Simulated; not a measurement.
One thermal frame of composition Al2Si2O7, cell Al16Si16O56, first heated far above this temperature, then brought to it [in the run: no diffusion was seen (a glass or a viscous melt); mean temperature 2430 K (target 2270 K); density 2.30 g/cm³, volume +4 % from the start cell's], 2270 K, computed (plane waves, PAW) at several levels on the same positions and k-sampling (Γ only); no spin polarisation or spin-orbit coupling.

Warnings of the HSE06 run: stress exchange threshold loose, stress scf threshold loose. Warnings of the PBE0 run: stress exchange threshold loose, stress scf threshold loose. 

The frame comes from MD with PBE. The base level is PBE (cutoff 420 eV), whose static pressure on this k-sampling is -3.7 GPa. On the run's last frame a denser k-mesh moved the forces by 0.007 eV/Å rms, the static pressure by -0.01 GPa and the free energy by -1 meV/atom, which is about how far such values are converged. That check is the base level's; hybrids converge more slowly with the size of the cell. Differences between levels on one k-sampling err less than the absolute values. Cutoffs of the other levels: 500 eV for r2SCAN, the files' default (420 eV for most) otherwise. Volume per atom 14.56 Å³.

| level | static pressure less the base's (GPa) | rms force change from the base (eV/Å) | gap at the supercell's Γ (eV) | cost |
|---|---|---|---|---|
| PBE | 0 | 0 | 2.18 | (base) |
| r2SCAN | -4.4 | 0.20 | 2.69 | very roughly 90 core-seconds |
| HSE06 | -4.8 | 0.25 | 3.75 | around 7 core-minutes (rough) |
| PBEsol | -2.5 | 0.06 | 2.15 | around 23 core-seconds (rough) |
| LDA | -6.0 | 0.19 | 2.09 | roughly 23 core-seconds |
| PBE0 | -4.9 | 0.25 | 4.51 | roughly 7 core-minutes |

The program is a code for electronic structure.
